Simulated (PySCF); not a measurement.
Isomers of C2H5NO. Gas-phase values, no solvent. One relaxed conformer stands for each flexible species; it need not be the lowest. Strings in code marks are SMILES.

The S1–T1 gap (TDA) from two functionals at the same geometries (B3LYP-D3(BJ)/def2-TZVP), both in PySCF: PBE-D3(BJ)/def2-TZVP and B3LYP-D3(BJ)/def2-TZVP. B3LYP has the VWN-RPA correlation part, as in Gaussian. Excitations are Tamm–Dancoff values on a coarser integration grid. The basis has no diffuse functions, so Rydberg states are missing or too high.

| species | PBE-D3(BJ)/def2-TZVP (eV) | B3LYP-D3(BJ)/def2-TZVP (eV) |
|---|---|---|
| `C=C(N)O` | 0.62 | 0.98 |
| `CNC=O` (C–N–C–O torsion 0°) | 0.55 | 0.53 |
| `[H]/N=C\OC` (C–O–C–N torsion 0°) | 1.02 | 1.20 |
| `[H]/N=C\CO` (N–C–C–O torsion -4°, C–C–O–H torsion -74°) | 0.87 | 0.90 |

Over these rows, drawn at random from the members with no instability flagged (it was tested for open shells, ions and some series alone), PBE minus B3LYP-D3(BJ): mean -0.14 eV, from -0.36 eV to +0.02 eV.
